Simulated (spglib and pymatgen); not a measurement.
## ScFeGe structure problem

A powder of ScFeGe is hexagonal.

Simulated powder pattern, Cu Kα, λ = 1.54184 Å (kinematic, ideal powder, no thermal factors, no anomalous dispersion; the 18 strongest lines at most, above 1 %, up to 2θ = 90°):

```json
[
 {"2θ (°)": "15.54", "I/Imax (%)": "10"},
 {"2θ (°)": "22.50", "I/Imax (%)": "11"},
 {"2θ (°)": "27.08", "I/Imax (%)": "25"},
 {"2θ (°)": "35.49", "I/Imax (%)": "64"},
 {"2θ (°)": "38.95", "I/Imax (%)": "100"},
 {"2θ (°)": "41.91", "I/Imax (%)": "40"},
 {"2θ (°)": "45.93", "I/Imax (%)": "34"},
 {"2θ (°)": "47.85", "I/Imax (%)": "26"},
 {"2θ (°)": "48.08", "I/Imax (%)": "59"},
 {"2θ (°)": "55.84", "I/Imax (%)": "8.7"},
 {"2θ (°)": "63.33", "I/Imax (%)": "11"},
 {"2θ (°)": "63.92", "I/Imax (%)": "20"},
 {"2θ (°)": "68.49", "I/Imax (%)": "17"},
 {"2θ (°)": "76.55", "I/Imax (%)": "13"},
 {"2θ (°)": "76.73", "I/Imax (%)": "21"},
 {"2θ (°)": "80.28", "I/Imax (%)": "11"},
 {"2θ (°)": "81.00", "I/Imax (%)": "9.4"},
 {"2θ (°)": "86.61", "I/Imax (%)": "10"}
]
```

Problem. Index the lines and give the lattice centring and cell parameters.

Solution. Centring P, a = b = 6.585 Å, c = 3.952 Å, α = β = 90.00°, γ = 120.00°. Lines: 15.54° (1 0 -1 0), 22.50° (0001), 27.08° (1 1 -2 0), 35.49° (1 1 -2 1), 38.95° (2 0 -2 1), 41.91° (2 1 -3 0), 45.93° (0002), 47.85° (3 0 -3 0), 48.08° (2 1 -3 1), 55.84° (2 2 -4 0), 63.33° (3 1 -4 1), 63.92° (2 1 -3 2), 68.49° (3 0 -3 2), 76.55° (4 1 -5 0), 76.73° (3 2 -5 1), 80.28° (2 0 -2 3), 81.00° (4 1 -5 1), 86.61° (2 1 -3 3). The structure behind the pattern has space group P-62m (No. 189); the lines alone need not fix it.

The structure is the DFT-relaxed one (GGA, GGA+U or r2SCAN) of Materials Project entry mp-9549. By spglib and pymatgen, symprec 0.01 Å.
